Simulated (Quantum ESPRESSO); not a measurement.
```
Ca3AsCl3
1.0
    5.75617     0.00000     0.00000
    0.00000     5.75617     0.00000
    0.00000     0.00000     5.75617
Cl Ca As
3 3 1
Direct
  0.50000   0.00000   0.50000
  0.00000   0.50000   0.50000
  0.50000   0.50000   0.00000
  0.50000   0.00000   0.00000
  0.00000   0.50000   0.00000
  0.00000   0.00000   0.50000
  0.00000   0.00000   0.00000
```

The geometry is that of Materials Project entry mp-28069, symmetrised and not relaxed again.

Question: What does LDA (Quantum ESPRESSO, PseudoDojo norm-conserving, 80 Ry, no spin-orbit coupling) give for the electronic structure near the Fermi level?

Answer: The LDA gap is direct, 1.64 eV at Γ. Spin-orbit splittings are left out.

The structure is a Materials Project entry; no match was found in the copy of COD used, and its stability was not checked.
